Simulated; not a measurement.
Consider the energy of the reaction as written. Reaction: cell B + H2 (gas) + N2 (gas) → cell A + 2 S (Fddd). A negative value means that the right-hand side lies lower.

Cell A: a slab of NbN (rock salt, Fm-3m) cut along (111), 7 atoms, hexagonal cell of 3.10 Å (8.3 Å²), symmetry P-3m1 within 0.02 Å, 6.9 Å thick under 16 Å of vacuum, in-plane vectors held at the crystal's; planes from bottom to top: H | N | Nb | C | Nb | N | H; added, foreign or displaced atoms, above the top plane and below the bottom plane and within the planes: C bound to 6 Nb at 2.18 Å; two times H bound to 1 N at 1.02 Å; spin state with PBE: run without spin, k-point mesh 11×11×1.
```
CELL_PARAMETERS angstrom
      3.10057     0.00000     0.00000
     -1.55028     2.68517     0.00000
      0.00000     0.00000    22.57385
ATOMIC_POSITIONS crystal
  Nb 0.00000 0.00000 0.44482
  C  0.33333 0.66667 0.50000
  Nb 0.66667 0.33333 0.55518
  N  0.00000 0.00000 0.60869
  N  0.66667 0.33333 0.39131
  H  0.00000 0.00000 0.65390
  H  0.66667 0.33333 0.34610
```

Cell B: a slab of composition Nb2CS2, 5 atoms, hexagonal cell of 3.27 Å (9.3 Å²), symmetry P-3m1 within 0.02 Å, 5.6 Å thick under 16 Å of vacuum, in-plane vectors held at the given values, so it may be strained; planes from bottom to top: S | Nb | C | Nb | S; a model cell; spin state with PBE: run without spin, k-point mesh 10×10×1.
```yaml
crystal:
  lattice:
    - [3.27000, 0.00000, 0.00000]
    - [-1.63500, 2.83190, 0.00000]
    - [0.00000, 0.00000, 21.60000]
  atoms:
    - { symbol: Nb, position: [0.00000, 0.00000, 0.44517] }
    - { symbol: C, position: [0.33333, 0.66667, 0.50000] }
    - { symbol: Nb, position: [0.66667, 0.33333, 0.55483] }
    - { symbol: S, position: [0.00000, 0.00000, 0.63054] }
    - { symbol: S, position: [0.66667, 0.33333, 0.36946] }
```

Reference: S (Fddd), 32 atoms in the cell, k-point mesh 4×4×4 on the run's own vectors. Conventional cell: a = 10.321 Å, b = 12.692 Å, c = 24.375 Å, α = β = γ = 90.00°.

Reference: an isolated H2 molecule (singlet) in a box of 11 × 11 × 13 Å.

Reference: an isolated N2 molecule (singlet) in a box of 11 × 11 × 13 Å.

Plane-wave PAW calculations with the program, its default PAW set, cutoff 420 eV, 500 eV for r2SCAN. The structures are at rest with PBE+D3(BJ), within the held lattices; other levels are single points on them. Neutral cells; Fermi-Dirac smearing of at most 0.05 eV in the solids, energies taken to zero width. The lattices are those relaxed with PBE+D3(BJ) or held as stated, so at other levels the solids can be strained, which adds to the spread. Larger cells are relaxed from a start prepared with the learned potential CHGNet, on a coarser mesh till forces fall under 0.03 eV/Å, which some starts already meet. A dispersion term (D3(BJ), or D4 for r2SCAN) was computed beside these levels and is taken off wherever the name lacks it. The PAW files were made for PBE and serve at the other functionals too. Space groups of crystals are read within 0.01 Å. Static lattices, no vibrational contributions. The structures are the rest points that the relaxations reached, not proven lowest. The d electrons get no Hubbard U. No correction for cell size. The cells' k-point meshes differ in density, so the last digit is unsettled. Cell A has symmetry P-3m1 within 0.02 Å and got no random move, so less symmetric positions, which may lie lower, weren't tried. Cell B has symmetry P-3m1 within 0.02 Å and got no random move, so less symmetric positions, which may lie lower, weren't tried.

Levels: PBE, PBE+D3(BJ), LDA, RPBE, r2SCAN, r2SCAN+D4.

**Question.** Is the change downhill or uphill at each level?

**Answer.** uphill: PBE (0.92), PBE+D3(BJ) (0.74), RPBE (1.49), r2SCAN (0.75), r2SCAN+D4 (0.59); downhill: LDA (-0.33) (values in eV; within 0.10 eV of zero counts as too close to call). The levels shown span 1.82 eV, from LDA (-0.33) to RPBE (1.49). They disagree on the sign.
